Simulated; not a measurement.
Species: H₄AlN₂, SMILES `[NH2][Al][NH2]` (charge 0, multiplicity 2).

Give a relaxed geometry from PBE0-D3(BJ)/def2-TZVP.

the end point of this relaxation (outside a Z-matrix the atoms follow the SMILES, hydrogens last).
Z-matrix (Å, degrees):
```
Al
N 1 1.7768
H 2 1.0063 1 124.12
H 2 1.0085 3 110.30 1 -180.00
N 1 1.7768 2 118.91 3 179.98
H 5 1.0063 1 124.12 2 179.99
H 5 1.0085 6 110.30 1 -179.96
```
